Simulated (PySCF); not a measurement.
Gas-phase reaction: Br2 + F2 ⇌ 2 BrF

Method: PySCF energies plus ideal-gas RRHO corrections (1 bar). † marks an energy on the PBE0/def2-TZVP geometry and frequencies. CCSD(T) freezes the core. All species are closed-shell singlets. Br: all electrons, no relativistic terms. CCSD(T) isn't extrapolated to the basis-set limit.

PBE/def2-TZVP† gives ΔH°(298 K) = -141 kJ.

Task: What do LDA/def2-TZVP†, M06-2X/def2-TZVP†, CCSD(T)/def2-TZVPP† give?

Result: LDA/def2-TZVP†: -149 kJ; M06-2X/def2-TZVP†: -150 kJ; CCSD(T)/def2-TZVPP†: -143 kJ. For scale, ΔH°(298 K) is -141 kJ at this level, -153 kJ at ωB97M-V/def2-TZVP†, and runs from -164 to -106 kJ over the 20 levels computed.
